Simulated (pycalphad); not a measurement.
# Effect of Ta content in Al-Ta

All values are pycalphad results on the COST 507 light-alloy database (1999) (1 atm), not direct measurements. The database dates from 1999; later assessments differ in places, in temperatures and in the compounds included. Phase fractions are per mole of atoms.

```
alloy             liquidus (K)  first solid  solidus (K)           phases at 730 K
----------------  ------------  -----------  -----------  ------------------------
Al-0.23Ta (at.%)          1247    AL3M_D022          934  fcc 0.99, AL3M_D022 0.01
Al-0.92Ta (at.%)          1433    AL3M_D022          934  fcc 0.96, AL3M_D022 0.04
Al-1.38Ta (at.%)          1494    AL3M_D022          934  fcc 0.95, AL3M_D022 0.05
Al-1.84Ta (at.%)          1539    AL3M_D022          934  fcc 0.93, AL3M_D022 0.07
Al-2.76Ta (at.%)          1603    AL3M_D022          934  fcc 0.89, AL3M_D022 0.11
```

Database names, with the compositions (at.%) that they take in these runs: AL3M_D022: Al 75 Ta 25.
